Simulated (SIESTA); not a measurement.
Band structure of MgO (P1, 2 atoms in the cell).

```xyz
2
Lattice="0.0000 2.0970 2.0970 2.0970 0.0000 2.0970 2.0970 2.0970 0.0000" Properties=species:S:1:pos:R:3 pbc="T T T"
Mg    -0.0078     0.0030     0.0107
O      2.1048     2.0940     2.0863
```

Method: SIESTA with GGA PBE, numerical atomic orbitals DZP, PseudoDojo PBE standard norm-conserving potentials (rewritten from UPF to PSML).

Settings: XC.functional = GGA; XC.authors = PBE; potentials = PseudoDojo PBE standard; PAO.BasisSize = DZP; PAO.EnergyShift = 0.01 Ry; MeshCutoff = 350 Ry; kgrid.MonkhorstPack = 11 11 11; OccupationFunction = FD; ElectronicTemperature = 10 K; MaxSCFIterations = 150; SCF.Mixer.Method = Broyden; SCF.Mixer.Weight = 0.1; SCF.Mixer.History = 8; SCF.DM.Tolerance = 1.0E-04.

The starting cell comes from a database of computed structures (which also holds hypothetical and non-ambient phases and stackings), without a prior relaxation at this level. Its atoms were displaced at random from the sites of space group no. 225. Values carry the incompleteness of an atom-centred basis.

Q: Predict the gap along the standard path and the places of the band edges.

A: The gap along the path is 4.75 eV, direct at Γ to within 0.01 eV.

Levels in eV from the top of the valence band on the path, bands 5 to 9:
```csv
point,5,6,7,8,9
Γ,-17.33,0.00,0.00,0.00,4.75
X,-15.65,-4.16,-1.35,-1.35,10.14
W,-15.59,-2.98,-2.98,-1.83,12.37
K,-15.63,-3.54,-2.76,-1.13,11.10
L,-15.91,-4.74,-0.63,-0.63,8.17
U,-15.63,-3.54,-2.76,-1.13,11.10
```

Higher empty bands are left out: an atom-centred basis made for the valence describes them poorly.
